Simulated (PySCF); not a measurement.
Si(H)(Me)2(SMe), SMILES CS[SiH](C)C (GFN2-xTB optimised geometry):

```
15

Si     0.268    -0.937     0.000
C      2.160    -0.937     0.000
C     -0.435    -1.821     1.530
S     -0.326     1.142     0.000
C     -2.136     0.958     0.051
H     -0.290    -1.528    -1.224
H      2.542    -1.952    -0.021
H      2.552    -0.414    -0.866
H      2.556    -0.448     0.885
H     -1.520    -1.871     1.502
H     -0.152    -1.309     2.447
H     -0.064    -2.839     1.592
H     -2.463     0.324    -0.766
H     -2.434     0.536     1.005
H     -2.556     1.952    -0.059
```

Calculation: PBE0/def2-TZVP in PySCF 2.14.0.

Task: What are the frontier orbital energies and the dipole moment?

Result: HOMO-2 -8.87 eV, HOMO-1 -8.10 eV, HOMO -6.54 eV, LUMO 0.50 eV, LUMO+1 1.09 eV; dipole moment 1.55 D.

Meta-Löwdin charges at PBE0/def2-TZVP: Si1 0.74, C2 -0.60, C3 -0.61, S4 -0.21, C5 -0.40, H6 -0.12, H7 0.13, H8 0.14, H9 0.14, H10 0.13, H11 0.13, H12 0.13, H13 0.13, H14 0.13, H15 0.14.
